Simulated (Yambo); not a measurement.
Yambo run on GaAs (wurtzite, space group P6_3mc, No. 186). The wavefunctions come from this Quantum ESPRESSO step (PBE, PseudoDojo stringent norm-conserving files, scalar-relativistic):

```
&CONTROL
  calculation = 'nscf'
  pseudo_dir = './pseudo'
  outdir = './out'
/
&SYSTEM
  ibrav = 0
  nat = 4
  ntyp = 2
  ecutwfc = 114.0
  ecutrho = 456.0
  occupations = 'fixed'
  force_symmorphic = .true.
  nbnd = 422
/
&ELECTRONS
  conv_thr = 4e-09
  diago_full_acc = .true.
  diago_thr_init = 1e-08
/
ATOMIC_SPECIES
Ga 69.7230 Ga.upf
As 74.9216 As.upf
CELL_PARAMETERS angstrom
  3.990951614001   0.000000000000   0.000000000000
 -1.995475807000   3.456265482999   0.000000000000
  0.000000000000   0.000000000000   6.571552100000
ATOMIC_POSITIONS crystal
Ga   0.333333333000   0.666666667000   0.999996924500
Ga   0.666666666333   0.333333333667   0.499996924500
As   0.333333333000   0.666666667000   0.374003075500
As   0.666666666333   0.333333333667   0.874003075500
K_POINTS automatic
3 3 2 0 0 0
```

Yambo input:

```
rim_cut
gw0
dyson
el_el_corr
HF_and_locXC
ppa
em1d
RandQpts= 1000000
RandGvec= 1 Ry
EXXRLvcs= 114 Ry
VXCRLvcs= 456 Ry
Chimod= "HARTREE"
% BndsRnXp
 17 | 420 |
%
NGsBlkXp= 15 Ry
% LongDrXp
 1.0 | 1.0 | 1.0 |
%
PPAPntXp= 27.2114 eV
% GbndRnge
 1 | 420 |
%
GTermKind= "BG"
DysSolver= "n"
ExtendOut
% QPkrange
 1 | 1 | 44 | 45 |
 2 | 2 | 44 | 45 |
 5 | 5 | 44 | 45 |
 6 | 6 | 44 | 45 |
%
```

k points by index: 1 = Γ, 2 = A, 5 = K, 6 = H.

Table of the .qp output:

```
#    K-point    Band    Eo [eV]    E [eV]    E-Eo [eV]    Vxc [eV]    Vnlxc [eV]    Sc|Eo [eV]    Sc|E [eV]    dSc/dw|Eo [eV]    Re(Z)    Im(Z)
#
    1    44    0.000000    -0.548719    -0.548719    -14.42351    -16.18353    1.068108    1.211310    -7.100453    0.793059    -0.001337
    1    45    0.503582    0.580974    0.077392    -14.79820    -10.66748    -4.033516    -4.053323    -6.955534    0.796423    -0.001317
    2    44    -0.716083    -1.311557    -0.595474    -13.82575    -15.85516    1.276566    1.433940    -7.190436    0.790984    -0.001368
    2    45    1.444063    1.473889    0.029826    -12.78203    -8.446396    -4.298208    -4.305806    -6.906064    0.797577    -0.001359
    5    44    -2.826005    -3.514836    -0.688830    -12.17528    -14.63454    1.582001    1.770424    -7.441904    0.785242    -0.001937
    5    45    2.225618    1.961646    -0.263972    -9.261617    -5.555277    -4.032319    -3.970312    -6.394794    0.809711    -0.001358
    6    44    -1.748640    -2.338944    -0.590303    -13.12787    -15.16186    1.285502    1.443687    -7.290801    0.788683    -0.001406
    6    45    2.065610    2.015875    -0.049735    -11.98094    -7.950650    -4.092303    -4.080028    -6.730267    0.801708    -0.001338
```
(The two width columns are left out.) Convergence of these settings isn't established.

Spin-orbit coupling is not included.

Geometry relaxed with PBEsol.

This is not the ordinary phase of the substance; no match was found in the copy of COD used, and its stability was not checked.
